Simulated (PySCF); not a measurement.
CH₄GeO₂, SMILES [GeH2]([OH])[CH]=O.

The structure is a stationary point at B3LYP-D3(BJ)/def2-SVP. This is a generated structure with no PubChem entry under its InChIKey; it may be hypothetical. One conformer was computed; it need not be the lowest.

Two levels are set side by side: TDDFT-PBE/def2-SVPD (PySCF) and TDDFT-LC-ωPBE/def2-SVPD (PySCF). Vertical, same geometry. The lowest singlet is HOMO→LUMO 100 % with PBE and HOMO→LUMO 92 % with the other functional; states are paired by order. Differences are taken from unrounded values.

```tsv
quantity	TDDFT-LC-ωPBE
lowest singlet excitation (eV)	3.26
lowest triplet excitation (TDA) (eV)	2.55
first bright state (f over 0.05) (eV)	7.78
its oscillator strength	0.16
```

### Question
What does TDDFT-PBE give, and how far is it from TDDFT-LC-ωPBE? (Estimate from the structure and the level; the computed values follow.)

### Answer

```
quantity                               TDDFT-PBE  TDDFT-PBE minus TDDFT-LC-ωPBE
-------------------------------------  ---------  -----------------------------
lowest singlet excitation (eV)              3.05                          -0.20
lowest triplet excitation (TDA) (eV)        2.41                          -0.14
first bright state (f over 0.05) (eV)       5.94                          -1.84
its oscillator strength                     0.10                          -0.06
```

A lower first singlet is the usual sign of a functional without exact exchange. Differences between two approximate levels are no errors against the true value.

Rough cost on one machine, each run with all the roots and properties that it gave: TDDFT-LC-ωPBE against TDDFT-PBE about 4 times.
